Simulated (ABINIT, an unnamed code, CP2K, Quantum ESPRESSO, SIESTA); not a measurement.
**SrTaO3 (Pm-3m, 5 atoms in the cell) computed with different codes at matched settings**

Self-consistent single point.

```yaml
crystal:
  lattice:
    - [4.14456, 0.00000, 0.00000]
    - [0.00000, 4.14456, 0.00000]
    - [0.00000, 0.00000, 4.14456]
  atoms:
    - { symbol: Sr, position: [0.00000, 0.00000, 0.00000] }
    - { symbol: Ta, position: [0.50000, 0.50000, 0.50000] }
    - { symbol: O, position: [0.50000, 0.50000, 0.00000] }
    - { symbol: O, position: [0.00000, 0.50000, 0.50000] }
    - { symbol: O, position: [0.50000, 0.00000, 0.50000] }
```

All programs got the same cell, k-point mesh and kind of occupations (in the unnamed code's words: kpoints.mp_grid.grid = 6 6 6; scf.occupations.method = gaussian; scf.occupations.width = 0.0037 Ry); potentials, basis and cutoffs are each program's usual ones.

```json
[
 {"code": "unnamed code", "model": "PBEsol, PAW files made with PBE", "pressure (GPa)": "-15.47", "k-points": "20", "cutoff": "default"},
 {"code": "CP2K", "model": "PBEsol, GPW, DZVP-MOLOPT-SR-GTH basis, GTH-PBE potentials (GTH_POTENTIALS)", "pressure (GPa)": "-16.06", "k-points": "112", "cutoff": "grid 500 Ry"},
 {"code": "Quantum ESPRESSO", "model": "PBEsol, PseudoDojo standard norm-conserving (PBESOL) pseudopotentials", "pressure (GPa)": "-15.76", "k-points": "20", "cutoff": "85 Ry"},
 {"code": "SIESTA", "model": "GGA PBEsol, numerical atomic orbitals DZP, PseudoDojo PBEsol standard norm-conserving potentials (rewritten from UPF to PSML)", "pressure (GPa)": "-15.12", "k-points": "132", "cutoff": "grid 400 Ry"},
 {"code": "ABINIT", "model": "PBEsol, PAW (JTH v2.0 PBE PAW, files made for PBE)", "pressure (GPa)": "-15.23", "k-points": "20", "cutoff": "48 Ry"}
]
```

The spread over the programs that give each value: pressure within 0.94 GPa.

The starting cell comes from a database of computed structures (which also holds hypothetical and non-ambient phases and stackings), without a prior relaxation at this level. Its lattice was rescaled by a random factor within 2.5 % of one. On the unnamed code's run: Spin-orbit coupling is off. Spin polarisation is off; with an odd number of electrons in the cell that forces a metal, and a magnetic state may lie lower. In the base run, with a pressure of about -15 GPa the cell is away from its equilibrium volume at this level.

Question: Why do the programs differ, and what cannot be compared?

Answer: Differences of this kind can come from the potentials, where these differ, and from what each basis and cutoff leave unconverged. The zero of total energies and Fermi levels follows the potentials and each program's conventions, so they are not compared here. CP2K and SIESTA use small atom-centred bases, whose incompleteness enters pressures, forces and empty levels differently from a plane-wave cutoff. The unnamed code's pressure is given at a fixed set of plane waves, as the other plane-wave codes print theirs; with its correction for the finite basis it is -15.15 GPa (the shift of 0.32 GPa shows how far the cutoff is from converged). The unnamed code's smearing width was typed in Ry to four decimals, so it matches the others to a few per cent. The programs reduce the same mesh by symmetry to different extents, which changes the work and not the result.

Left out of this page: GPAW, Elk and FLEUR (not drawn, or without a comparable value).

The unnamed code is an electronic-structure program.

Keys are those of the unnamed code.
